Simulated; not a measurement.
Potential energy curve for SO, triplet.

- UKS-PBE = unrestricted PBE/cc-pVQZ run with an electronic-structure code
- UKS-B3LYP = unrestricted B3LYP/cc-pVQZ run with an electronic-structure code
- MRCISD+Q = FIC MRCISD+Q on CASSCF(12,8)/cc-pVQZ, frozen core

Energies relative to the lowest point of each curve near equilibrium, in kJ/mol; the last columns give the difference from MRCISD+Q:

```tsv
R / Å	UKS-PBE	UKS-B3LYP	MRCISD+Q	UKS-PBE − MRCISD+Q	UKS-B3LYP − MRCISD+Q
1.19	475.5	449.0	446.6	28.9	2.3
1.24	298.6	276.6	274.1	24.5	2.5
1.32	121.7	106.8	104.9	16.8	1.9
1.40	33.6	25.3	24.6	9.0	0.8
1.44	12.2	7.2	6.9	5.3	0.3
1.48	1.9	0.0	0.0	1.9	0.0
1.51	0.0	0.4	0.5	-0.5	-0.1
1.56	5.7	9.8	9.6	-3.9	0.2
1.63	27.2	36.3	34.9	-7.7	1.4
1.72	69.8	84.9	80.6	-10.8	4.3
1.84	139.9	162.5	151.8	-11.9	10.7
2.00	239.6	271.3	247.5	-7.9	23.8
2.21	361.8	392.3	354.8	7.0	37.5
2.46	479.2	478.7	445.0	34.2	33.8
2.71	547.6	519.4	—	—	—
3.01	585.0	541.1	—	—	—
3.26	602.3	549.0	—	—	—
3.64	613.5	553.9	—	—	—
3.96	617.6	555.5	—	—	—
4.46	620.8	556.4	—	—	—
5.22	622.5	556.8	—	—	—
5.98	622.9	557.0	—	—	—
```

UKS-PBE is furthest from MRCISD+Q at 2.46 (34.2 kJ/mol, above); its mean absolute difference over the points is 12.2 kJ/mol.

UKS-B3LYP is furthest from MRCISD+Q at 2.21 (37.5 kJ/mol, above); its mean absolute difference over the points is 8.5 kJ/mol.

Dashes: no converged value, or the column stops at the first point that the program doubted or that broke a chosen test of continuity, which isn't proof of a fault.

The unrestricted determinant behind UKS-PBE, UKS-B3LYP is spin-contaminated at 2.46 to 5.98 Å (<S²> up to 3.0, against 2.00 for a pure triplet).
